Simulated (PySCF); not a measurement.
Ga(F)2(Me)(OH2) (CH5F2GaO), SMILES O.[CH3][Ga]([F])[F] (of its parts, which are bonded in the computed structure), neutral, multiplicity 1.

Geometry optimised at B3LYP-D3(BJ)/def2-SVP. The structure was generated by enumeration; whether it is a known compound was not checked.

Two levels are set side by side: TDA-PBE/def2-SVPD (PySCF) and TDA-ωB97X/def2-SVPD (PySCF). Vertical, same geometry. The lowest singlet is HOMO→LUMO 95 % with PBE and HOMO→LUMO 78 % with the other functional; states are paired by order. Differences are taken from unrounded values.

```tsv
quantity	TDA-ωB97X	TDA-PBE	TDA-PBE minus TDA-ωB97X
lowest singlet excitation (eV)	8.28	6.46	-1.82
lowest triplet excitation (TDA) (eV)	7.42	6.06	-1.37
first bright state (f over 0.05) (eV)	8.28	6.46	-1.82
its oscillator strength	0.33	0.13	-0.20
```

A lower first singlet is the usual sign of a functional without exact exchange. Differences between two approximate levels are no errors against the true value.

Rough cost on one machine, each run with all the roots and properties that it gave: TDA-ωB97X against TDA-PBE about 5 times.
